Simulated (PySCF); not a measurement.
Gas-phase reaction: AlCl2NH2 + 2 H2 ⇌ AlH3.NH3 + 2 Cl

Energies from PySCF, thermal terms from the rigid-rotor harmonic-oscillator model, ideal gas at 1 bar. † marks an energy on the PBE0/def2-TZVP geometry and frequencies. MP2 freezes the core. Open shells (unrestricted): Cl (multiplicity 2, electronic degeneracy 6); the rest are closed-shell singlets. Spin-orbit splitting is ignored; it lowers the true energy and changes the entropy of Cl. Adducts (AlH3.NH3) have no counterpoise correction, and HF, PBE, BLYP, B3LYP and PBE0 lack dispersion. AlCl2NH2, AlH3.NH3: computed as isolated molecules; such fragments, hydroxides, amides, oligomers or adducts are transient or little studied in the gas. MP2 isn't extrapolated to the basis-set limit; its ΔH°(298 K) is 652.8 kJ in def2-SVP and 727.6 kJ in def2-TZVPP. The harmonic model lacks anharmonicity and excited electronic states, which grow with temperature; levels with a mode under 35 cm⁻¹ are left out.

```tsv
level	ΔE electronic, kJ	ΔH°(298 K), kJ	ΔS°(298 K), J/K	ΔG°(1400 K), kJ
HF/def2-TZVP†	520	538	23	517
M06-2X/def2-TZVP†	707	725	23	704
MP2/def2-SVP†	635	653	23	632
MP2/def2-TZVPP†	710	728	23	707
PBE/def2-TZVP†	683	701	23	681
PBE0/def2-QZVP†	668	686	23	666
LDA/def2-TZVP†	738	756	23	736
```
ΔH° is lowest at HF/def2-TZVP† and highest at LDA/def2-TZVP†. No reference value is set beside these.
